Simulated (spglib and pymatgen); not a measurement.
Total pair distribution g(r) of the ideal crystal, all pairs weighted alike, broadened by a Gaussian of σ = 0.08 Å:

(r (Å), g(r)): (2.3, 0.00); (2.4, 0.03); (2.5, 0.51); (2.6, 2.22); (2.7, 2.01); (2.8, 0.38); (2.9, 0.02); (3.0, 0.09); (3.1, 1.60); (3.2, 6.19); (3.3, 5.02); (3.4, 0.85); (3.5, 0.05); (3.6, 0.34); (3.7, 1.20); (3.8, 0.89); (3.9, 0.14); (4.0, 0.00); (4.1, 0.00); (4.2, 0.00); (4.3, 0.01); (4.4, 0.34); (4.5, 2.57); (4.6, 4.16); (4.7, 1.42); (4.8, 0.10); (4.9, 0.00); (5.0, 0.00); (5.1, 0.03); (5.2, 0.32); (5.3, 0.64); (5.4, 0.33); (5.5, 0.85); (5.6, 2.25); (5.7, 1.38); (5.8, 1.29); (5.9, 3.05); (6.0, 1.81)

To which candidate does the pair distribution belong?
A) HoMg2Cu9, P6₃/mmc (No. 194), a = b = 4.9438 Å, c = 16.0527 Å, α = β = 90.00°, γ = 120.00°
B) Ho3Cu3Sb4, I-43d (No. 220), a = b = c = 9.5608 Å, α = β = γ = 90.00°
C) Zr5CuPb3, P6₃/mcm (No. 193), a = b = 8.7441 Å, c = 5.9443 Å, α = β = 90.00°, γ = 120.00°
D) HoCuPb, P6₃/mmc (No. 194), a = b = 4.5873 Å, c = 7.4687 Å, α = β = 90.00°, γ = 120.00°

D, HoCuPb, P6₃/mmc (No. 194), a = b = 4.5873 Å, c = 7.4687 Å, α = β = 90.00°, γ = 120.00°

Other candidates: Ho3Cu3Sb4, DFT-relaxed, Materials Project mp-1189310; Zr5CuPb3, DFT-relaxed, Materials Project mp-1188531; HoMg2Cu9, DFT-relaxed, Materials Project mp-13226.

Coordinates from mp-1072011 of the Materials Project (computed, not measured). Worked out with spglib and pymatgen to 0.01 Å.
